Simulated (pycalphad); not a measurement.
Source of the numbers: pycalphad with the COST 507 light-alloy database (1999); pressure 1 atm. No gas phase is included, though pure Zn would boil below 1177 °C. The data set is of 1999 and partly superseded. Kinetics are ignored, which matters at the lower temperatures.

Molar enthalpy of Cu-23.1Zn (at.%) in equilibrium (SER reference):

| T (°C) | H (kJ/mol) | phases |
|---|---|---|
| 1177 | 38.22 | liquid |
| 1117 | 36.34 | liquid |
| 1057 | 34.46 | liquid |
| 1017 | 33.22 | liquid |
| 997 | 32.60 | liquid |
| 957 | 19.80 | fcc |
| 937 | 19.21 | fcc |
| 877 | 17.42 | fcc |
| 817 | 15.65 | fcc |
| 757 | 13.89 | fcc |
| 697 | 12.14 | fcc |
| 637 | 10.40 | fcc |
| 577 | 8.67 | fcc |
| 517 | 6.96 | fcc |
| 457 | 5.26 | fcc |
| 397 | 3.59 | fcc |
| 337 | 1.95 | fcc |
| 277 | 0.33 | fcc |
| 217 | -1.27 | fcc |
| 157 | -2.83 | fcc |
| 97 | -4.37 | fcc |

Cooling from 997 °C to 957 °C, across the freezing range, releases 12.8 kJ/mol, or 200 J/g. The slope is 31 J/(mol K) in the liquid and 30 J/(mol K) just below the solidus, where it includes any heat of precipitation. Liquidus 984 °C, solidus 958 °C. Changes were sought between steps of 20 K, so a narrower field can be missed.
